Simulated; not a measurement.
Consider the energy of the reaction as written. Reaction: cell B + 3 Ti (hcp) + 3/2 N2 (gas) → cell A. The sign is products less reactants.

Cell A: a slab of composition Ti7Al2C2N3, 14 atoms, hexagonal cell of 3.06 Å (8.1 Å²), symmetry P3m1 within 0.02 Å, 18.7 Å thick under 17 Å of vacuum, in-plane vectors held at the given values, so it may be strained; planes from bottom to top: Al | Ti | C | Ti | Al | Ti | C | Ti | N | Ti | N | Ti | N | Ti, its two faces unlike (dipole correction applied); a model cell; spin state with PBE: net moment 0.4 μB a cell, k-point mesh 11×11×1.
```
CELL_PARAMETERS angstrom
      3.05745     0.00000     0.00000
     -1.52872     2.64783     0.00000
      0.00000     0.00000    35.73596
ATOMIC_POSITIONS crystal
  Ti 0.11232 0.55616 0.55697
  Ti 0.44569 0.22284 0.49044
  Ti 0.44586 0.22293 0.36198
  Ti 0.11252 0.55626 0.29744
  Al 0.11240 0.55620 0.42595
  Al 0.44594 0.22297 0.23478
  C  0.77909 0.88954 0.51993
  C  0.77919 0.88960 0.33001
  N  0.77889 0.88945 0.59292
  N  0.11207 0.55603 0.65902
  N  0.44535 0.22267 0.72825
  Ti 0.44558 0.22279 0.62470
  Ti 0.77864 0.88932 0.69386
  Ti 0.11197 0.55598 0.75797
```

Cell B: a slab of Ti2AlC (P6₃/mmc) cut along (0001), 8 atoms, hexagonal cell of 3.07 Å (8.1 Å²), symmetry P3m1 within 0.02 Å, 11.4 Å thick under 16 Å of vacuum, in-plane vectors held at the crystal's; planes from bottom to top: (Al | Ti | C | Ti) × 2, its two faces unlike (dipole correction applied); all atoms within 0.5 Å of the crystal's sites, in a cell too small to show a reconstruction; the host is a cell whose start was taken from, or built on, an entry of a structure database, and that this text hasn't matched to a measured one; spin state with PBE: run without spin, k-point mesh 14×14×1.
```yaml
crystal:
  lattice:
    - [3.06572, 0.00000, 0.00000]
    - [1.53286, 2.65499, 0.00000]
    - [0.00000, 0.00000, 27.46613]
  atoms:
    - { symbol: Ti, position: [0.33333, 0.33333, 0.70774] }
    - { symbol: Ti, position: [0.66667, 0.66667, 0.62457] }
    - { symbol: Ti, position: [0.66667, 0.66667, 0.45785] }
    - { symbol: Ti, position: [0.33333, 0.33333, 0.37415] }
    - { symbol: Al, position: [0.33333, 0.33333, 0.54150] }
    - { symbol: Al, position: [0.66667, 0.66667, 0.29258] }
    - { symbol: C, position: [0.00000, 0.00000, 0.66723] }
    - { symbol: C, position: [0.00000, 0.00000, 0.41644] }
```

Reference: Ti (hcp, P6₃/mmc), 2 atoms in the cell; spin state with PBE: run without spin, k-point mesh 24×24×14 on the run's own vectors. Conventional cell: a = 2.940 Å, b = 2.940 Å, c = 4.654 Å, α = 90.00°, β = 90.00°, γ = 120.00°.

Reference: an isolated N2 molecule (singlet) in a box of 11 × 11 × 13 Å.

Computed with an electronic-structure code (plane waves, PAW), the program's default PAW set, cutoff 420 eV, 500 eV for r2SCAN. The structures are at rest with PBE, within the held lattices; other levels are single points on them. Neutral cells; Fermi-Dirac smearing of at most 0.10 eV in the solids, energies taken to zero width. The lattices are those relaxed with PBE or held as stated, so at other levels the solids can be strained, which adds to the spread. Larger cells are relaxed on a coarser mesh till forces fall under 0.03 eV/Å, which some starts already meet. A dispersion term (D3(BJ), or D4 for r2SCAN) was computed beside these levels and is taken off wherever the name lacks it. The PAW files were made for PBE and serve at the other functionals too. Space groups of crystals are read within 0.01 Å. Static lattices, no vibrational contributions. No structure search was made; lower ones may exist. No search over spin orders was made beyond those shown. Values are for these cell sizes. The cells' k-point meshes differ in density, so the last digit is unsettled. Cell A has symmetry P3m1 within 0.02 Å and got no random move, so less symmetric positions, which may lie lower, weren't tried.

Predict the value from PBE.

-10.16 eV, for cell B + 3 Ti (hcp) + 3/2 N2 (gas) → cell A.

How does the value move with the functional?


| Functional | value (eV) | less PBE |
|---|---|---|
| r2SCAN | -11.56 | -1.40 |

The levels shown span 1.40 eV, from r2SCAN (-11.56) to PBE (-10.16).

The program is a first-principles code.
